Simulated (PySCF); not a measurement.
Gas-phase reaction: 4 C2H5F + 2 C3H6 (cyclic) → C2F4 + 4 C3H8

Computed with PySCF and rigid-rotor harmonic-oscillator thermochemistry at 1 bar. † marks an energy on the PBE0/def2-TZVP geometry and frequencies; other levels use their own. MP2 and CCSD(T) freeze the core. All species are closed-shell singlets. MP2 isn't extrapolated to the basis-set limit; its ΔH°(298 K) is -141.8 kJ in def2-SVP and -105.0 kJ in def2-TZVPP. CCSD(T) isn't extrapolated to the basis-set limit; its ΔH°(298 K) is -148.2 kJ in def2-SVP and -115.8 kJ in def2-TZVPP. The harmonic model lacks anharmonicity and excited electronic states, which grow with temperature; levels with a mode under 35 cm⁻¹ are left out. Internal rotation in C2H5F, C3H8 is treated as a harmonic vibration of one conformer, which makes the entropy rough.

ΔH° and ΔS° at 298 K: BLYP/def2-TZVP† -107 kJ, -156 J/K; CCSD(T)/def2-TZVPP† -116 kJ, -156 J/K; M06-2X/def2-TZVP† -92 kJ, -156 J/K; MP2/def2-TZVPP† -105 kJ, -156 J/K; PBE/def2-SVP -159 kJ, -155 J/K.

### Question
With the heat capacities included, give log10 K (1 bar) at 1000, 1600, 1800, 2000, 2500 K from BLYP/def2-TZVP†, CCSD(T)/def2-TZVPP†, M06-2X/def2-TZVP†, MP2/def2-TZVPP†, PBE/def2-SVP.

### Answer
```csv
T (K),BLYP/def2-TZVP†,CCSD(T)/def2-TZVPP†,M06-2X/def2-TZVP†,MP2/def2-TZVPP†,PBE/def2-SVP
1000,-2.1,-1.6,-2.9,-2.2,0.7
1600,-3.9,-3.6,-4.4,-3.9,-2.1
1800,-4.2,-3.9,-4.6,-4.2,-2.6
2000,-4.4,-4.2,-4.8,-4.5,-3.0
2500,-4.8,-4.6,-5.1,-4.9,-3.7
```
